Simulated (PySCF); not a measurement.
Gas-phase reaction: GaH + 3 H2O ⇌ Ga(OH)3 + 2 H2

Method: PySCF energies plus ideal-gas RRHO corrections (1 bar). † marks an energy on the PBE0/def2-TZVP geometry and frequencies. CCSD(T) freezes the core. All species are closed-shell singlets. B3LYP is the form with VWN-RPA correlation. Ga: all electrons, no relativistic terms. GaH, Ga(OH)3: computed as isolated molecules; such fragments, hydroxides, amides, oligomers or adducts are transient or little studied in the gas. CCSD(T) isn't extrapolated to the basis-set limit.

B3LYP/def2-TZVP† gives ΔH°(298 K) = -220 kJ.

Task: What do r2SCAN/def2-TZVP†, ωB97M-V/def2-TZVP†, CCSD(T)/def2-SVP† give?

Result: r2SCAN/def2-TZVP†: -275 kJ; ωB97M-V/def2-TZVP†: -238 kJ; CCSD(T)/def2-SVP†: -256 kJ. For scale, ΔH°(298 K) is -220 kJ at this level, -238 kJ at ωB97M-V/def2-TZVP†, and runs from -293 to -211 kJ over the 20 levels computed.
